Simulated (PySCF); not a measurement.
Gas-phase reaction: GaCl3 + 2 H = GaH2Cl + 2 Cl

Computed with PySCF and rigid-rotor harmonic-oscillator thermochemistry at 1 bar. † marks an energy on the PBE0/def2-TZVP geometry and frequencies; other levels use their own. Open shells (unrestricted): H (multiplicity 2), Cl (multiplicity 2); the rest are closed-shell singlets. Spin-orbit splitting is ignored; it lowers the true energy and changes the entropy of Cl. Ga: all electrons, no relativistic terms. GaH2Cl: computed as isolated molecules; such fragments, hydroxides, amides, oligomers or adducts are transient or little studied in the gas.

PBE/def2-TZVP† gives ΔH°(298 K) = 210 kJ.

Problem. What do ωB97M-V/def2-TZVP†, PBE/def2-SVP, BLYP/def2-TZVP† give?

Solution. ωB97M-V/def2-TZVP†: 193 kJ; PBE/def2-SVP: 217 kJ; BLYP/def2-TZVP†: 150 kJ. For scale, ΔH°(298 K) is 210 kJ at this level, 193 kJ at ωB97M-V/def2-TZVP†, and runs from 116 to 248 kJ over the 20 levels computed.
